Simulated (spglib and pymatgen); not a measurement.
Space group I4/mmm (No. 139); a = 4.0704 Å, b = 4.0704 Å, c = 10.9661 Å, α = 90.00°, β = 90.00°, γ = 90.00°

```json
[
 {"atom": "Dy", "site": "2a", "symmetry": "4/mmm", "x": "0.0000", "y": "0.0000", "z": "0.0000"},
 {"atom": "Mn", "site": "4d", "symmetry": "-4m2", "x": "0.0000", "y": "0.5000", "z": "0.2500"},
 {"atom": "Ge", "site": "4e", "symmetry": "4mm", "x": "0.0000", "y": "0.0000", "z": "0.3872"}
]
```

Problem. List the strongest reflections for Ag Kα radiation (λ = 0.560885 Å).

Solution. Simulated powder pattern, Ag Kα, λ = 0.560885 Å (kinematic, ideal powder, no thermal factors, no anomalous dispersion; the 30 strongest lines at most, above 1 %, up to 2θ = 30°):

| 2θ (°) | d (Å) | I/Imax (%) | hkl |
|---|---|---|---|
| 5.86 | 5.483 | 7.4 | (002) |
| 8.43 | 3.816 | 6.2 | (101) |
| 11.18 | 2.878 | 31 | (110) |
| 11.74 | 2.742 | 5.8 | (004) |
| 11.84 | 2.720 | 78 | (103) |
| 12.64 | 2.548 | 100 | (112) |
| 15.84 | 2.035 | 56 | (200) |
| 16.24 | 1.985 | 4.7 | (114) |
| 16.70 | 1.931 | 49 | (105) |
| 16.90 | 1.908 | 3.1 | (202) |
| 17.97 | 1.796 | 2.1 | (211) |
| 19.76 | 1.634 | 5.4 | (204) |
| 19.82 | 1.629 | 39 | (213) |
| 20.95 | 1.543 | 12 | (116) |
| 22.12 | 1.462 | 3.8 | (107) |
| 22.47 | 1.439 | 20 | (220) |
| 23.10 | 1.401 | 38 | (215) |
| 23.25 | 1.392 | 1.4 | (222) |
| 23.61 | 1.371 | 7.4 | (008) |
| 25.17 | 1.287 | 7.1 | (310) |
| 25.43 | 1.274 | 2.4 | (224) |
| 25.47 | 1.272 | 9.1 | (303) |
| 25.86 | 1.253 | 24 | (312) |
| 26.19 | 1.238 | 4.8 | (118) |
| 27.32 | 1.187 | 4.0 | (217) |
| 27.85 | 1.165 | 1.3 | (314) |
| 28.13 | 1.154 | 10 | (305) |
| 28.56 | 1.137 | 16 | (208) |

Coordinates from mp-21000 of the Materials Project (computed, not measured). (spglib and pymatgen; tolerance 0.01 Å.)
